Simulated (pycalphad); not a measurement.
An equivalent pycalphad script:

```python
from pycalphad import Database, equilibrium, calculate, variables as v
import numpy as np
db = Database('COST507.tdb')
comps = ['MG', 'CU', 'AL', 'VA']
phases = ['ALCU_DELTA', 'ALCU_EPSILON', 'ALCU_ETA', 'ALCU_PRIME', 'ALCU_THETA', 'ALCU_ZETA', 'ALMG_BETA', 'ALMG_EPS', 'ALMG_GAMMA', 'BCC_A2', 'CUMG2', 'FCC_A1', 'GAMMA_D83', 'GAMMA_H', 'HCP_A3', 'LAVES_C15', 'LAVES_C36', 'LIQUID', 'QPHASE', 'SPHASE', 'TAU', 'VPHASE']
eq = equilibrium(db, comps, phases, {v.X('CU'): 0.1051, v.X('AL'): 0.0308, v.T: np.arange(1050, 349, -20), v.P: 101325, v.N: 1}, output=['HM', 'SM'])
```

CALPHAD calculation (pycalphad, COST 507 light-alloy database (1999)), 1 atm. These are 1990s assessments: newer ones move some temperatures and phases. Amounts are mole fractions of atoms. Kinetics are ignored, which matters at the lower temperatures.

Results at three of the temperatures:

```
T = 930.00 K, P = 101325 Pa, N = 1 mol of atoms
G = -47587 J/mol, H = 23550 J/mol, S = 76.49 J/(mol K)  (SER reference)
chemical potentials (J/mol): Mg -42992, Cu -78618, Al -70604
phase             fraction      x(Mg)      x(Cu)      x(Al)
LIQUID              1.0000     0.8641     0.1051     0.0308
```

```
T = 810.00 K, P = 101325 Pa, N = 1 mol of atoms
G = -38676 J/mol, H = 19123 J/mol, S = 71.36 J/(mol K)  (SER reference)
chemical potentials (J/mol): Mg -34387, Cu -67726, Al -59878
phase             fraction      x(Mg)      x(Cu)      x(Al)
LIQUID              0.9336     0.8547     0.1126     0.0327
HCP_A3              0.0664     0.9956   0.000325     0.0041
```

```
T = 370.00 K, P = 101325 Pa, N = 1 mol of atoms
G = -16074 J/mol, H = -1827 J/mol, S = 38.51 J/(mol K)  (SER reference)
chemical potentials (J/mol): Mg -12291, Cu -40394, Al -39221
phase             fraction      x(Mg)      x(Cu)      x(Al)
HCP_A3              0.7334     1.0000   8.76e-08   5.31e-06
LAVES_C15           0.1411     0.3333     0.4484     0.2182
CUMG2               0.1255     0.6667     0.3333       none
```

Changes of the phase set, refined by bisection:

```json
[
 {"T (K)": "817.7", "phases above": "liquid", "phases below": "hcp + liquid"},
 {"T (K)": "791.1", "phases above": "hcp + liquid", "phases below": "hcp + LAVES_C15 + liquid"},
 {"T (K)": "754.3", "phases above": "hcp + LAVES_C15 + liquid", "phases below": "CUMG2 + hcp + LAVES_C15"}
]
```

Database names, with the compositions (at.%) that they take in these runs: LAVES_C15: Cu 43-47 Mg 33 Al 19-23; CUMG2: Mg 67 Cu 33. HCP_A3 is hcp. An entry "none" or "no" means that the model of the phase leaves that element out.
